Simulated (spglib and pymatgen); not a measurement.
Gd(SiAg)$_{2}$ structure problem

```
CELL_PARAMETERS angstrom
     -2.08399     2.08399     5.34476
      2.08399    -2.08399     5.34476
      2.08399     2.08399    -5.34476
ATOMIC_POSITIONS crystal
  Gd 0.00000 0.00000 0.00000
  Si 0.60710 0.60710 0.00000
  Si 0.39290 0.39290 0.00000
  Ag 0.75000 0.25000 0.50000
  Ag 0.25000 0.75000 0.50000
```

Problem. Give it as an XYZ file.

Solution. 
```xyz
5
Lattice="-2.0840 2.0840 5.3448 2.0840 -2.0840 5.3448 2.0840 2.0840 -5.3448" Properties=species:S:1:pos:R:3 pbc="T T T"
Gd     0.0000     0.0000     0.0000
Si     0.0000     0.0000     6.4896
Si     0.0000     0.0000     4.1999
Ag     0.0000     2.0840     2.6724
Ag     2.0840     0.0000     2.6724
```

Structure: Materials Project mp-21287, relaxed with DFT. By spglib and pymatgen, symprec 0.01 Å.
